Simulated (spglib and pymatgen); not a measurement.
Space group I2₁2₁2₁ (No. 24); a = 5.604 Å, b = 5.639 Å, c = 11.116 Å, α = β = γ = 90.00°

```
atom  site  symmetry       x       y       z
----  ----  --------  ------  ------  ------
Zn      4c       ..2  0.0000  0.2500  0.6189
Ge      4c       ..2  0.0000  0.2500  0.1203
P       4b       .2.  0.2500  0.0057  0.0000
As      4a       2..  0.7491  0.0000  0.2500
```

**Question.** Generate every atomic position in the conventional cell.

**Answer.** 16 atoms, in fractional coordinates:

```csv
atom,x,y,z
Zn,0.0000,0.2500,0.6189
Zn,0.0000,0.7500,0.8811
Zn,0.5000,0.2500,0.3811
Zn,0.5000,0.7500,0.1189
Ge,0.0000,0.2500,0.1203
Ge,0.0000,0.7500,0.3797
Ge,0.5000,0.2500,0.8797
Ge,0.5000,0.7500,0.6203
P,0.2500,0.0057,0.0000
P,0.2500,0.9943,0.5000
P,0.7500,0.4943,0.0000
P,0.7500,0.5057,0.5000
As,0.2491,0.5000,0.7500
As,0.2509,0.5000,0.2500
As,0.7491,0.0000,0.2500
As,0.7509,0.0000,0.7500
```

Structure: Materials Project mp-1215593, relaxed with DFT. (spglib and pymatgen; tolerance 0.01 Å.)
